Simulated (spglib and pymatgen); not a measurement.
Film: Cr2Rh2C, R-3m, hexagonal axes (No. 166), a = b = 2.7241 Å, c = 26.1243 Å, α = β = 90.00°, γ = 120.00°.

Substrate: Si, Fd-3m, origin choice 1 (No. 227), a = b = c = 5.4437 Å, α = β = γ = 90.00°; face (111).

Question: How well do low-index faces of Cr2Rh2C match Si (111)? Give a small common cell within about 3 % in length and 1 % in angle.

Answer: This is not unique; one that fits is lattice matching after Zur and McGill, cells up to 250 Å², about 3 % in length and 1 % in angle, strain as put on the film; geometry alone, chemistry at the interface ignored.

| film face | film meshes | substrate meshes | area (Å²) | side 1 (Å) | side 2 (Å) | angle (°) | strain 1 (%) | strain 2 (%) |
|---|---|---|---|---|---|---|---|---|
| (001) | 19 | 9 | 115.5 | 11.55 | 11.55 | 60.0 | -2.7 | -2.7 |
| (100) | none | – | – | – | – | – | – | – |
| (110) | 6 | 19 | 243.8 | 13.88 | 17.64 | 84.8 | -1.9 | +0.9 |
| (012) | none | – | – | – | – | – | – | – |

Si: Structure: Materials Project mp-149, relaxed with DFT.

Structure: Materials Project mp-1226355, relaxed with DFT. Analysis: spglib and pymatgen, 0.01 Å.
